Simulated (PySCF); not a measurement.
Gas-phase reaction: InBr₃ + 2 InH → 3 InBr + 2 H

Computed with PySCF (xtb for GFN2) and rigid-rotor harmonic-oscillator thermochemistry at 1 bar. † marks an energy on the PBE0/def2-TZVP geometry and frequencies; other levels use their own. MP2 and CCSD(T) freeze the core. Open shells (unrestricted): H (multiplicity 2); the rest are closed-shell singlets. GFN2 has no spin-polarisation term. In: scalar-relativistic def2 core potential, no spin-orbit coupling. Br: all electrons, no relativistic terms. InH: computed as isolated molecules; such fragments, hydroxides, amides, oligomers or adducts are transient or little studied in the gas. MP2 isn't extrapolated to the basis-set limit; its ΔH°(298 K) is 159.9 kJ in def2-SVP and 140.5 kJ in def2-TZVPP. CCSD(T) isn't extrapolated to the basis-set limit; its ΔH°(298 K) is 182.0 kJ in def2-SVP and 185.9 kJ in def2-TZVPP. The harmonic model lacks anharmonicity and excited electronic states, which grow with temperature; levels with a mode under 35 cm⁻¹ are left out. Soft modes under 120 cm⁻¹ make the harmonic entropy rough for InBr₃.

```csv
level,"ΔE electronic, kJ","ΔH°(298 K), kJ","ΔS°(298 K), J/K","ΔG°(1600 K), kJ"
CCSD(T)/def2-TZVPP†,200,186,219,-174
GFN2-xTB,194,184,207,-154
HF/def2-TZVP†,104,90,219,-270
M06-2X/def2-TZVP†,182,167,219,-192
MP2/def2-SVP†,174,160,219,-200
PBE/def2-SVP,151,138,216,-217
PBE0/def2-QZVP†,173,159,219,-201
ωB97X-V/def2-TZVP†,206,192,219,-167
```
ΔH° is lowest at HF/def2-TZVP† and highest at ωB97X-V/def2-TZVP†. No reference value is set beside these.
